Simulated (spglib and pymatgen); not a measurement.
# NdInCu₄ structure problem

An unreduced description of a crystal follows.

```
CELL_PARAMETERS angstrom
     -4.24665     1.98417     2.13442
      0.24537    -0.67282    -5.10038
     -4.33895    -2.77051     0.15674
ATOMIC_POSITIONS crystal
  Cu 0.15837 0.21668 0.35885
  Cu 0.15837 0.72076 0.35885
  Cu 0.66245 0.72076 0.35885
  Cu 0.66245 0.72076 0.85477
  In 0.41041 0.09474 0.73283
  Nd 0.91041 0.34474 0.98283
```

Problem. What is the symmetry of this crystal? Give space group, standard cell and sites.

Solution. Cubic, point group -43m, Pearson symbol cF24; the primitive cell holds 6 atoms. Sites, in one of the equivalent choices of origin:

Space group F-43m (No. 216); a = b = c = 7.284 Å, α = β = γ = 90.00°

| atom | site | symmetry | x | y | z |
|---|---|---|---|---|---|
| Nd | 4c | -43m | 0.2500 | 0.2500 | 0.2500 |
| In | 4a | -43m | 0.0000 | 0.0000 | 0.0000 |
| Cu | 16e | .3m | 0.6260 | 0.6260 | 0.6260 |

The structure is the DFT-relaxed one (GGA, GGA+U or r2SCAN) of Materials Project entry mp-1206278. By spglib and pymatgen, symprec 0.01 Å.
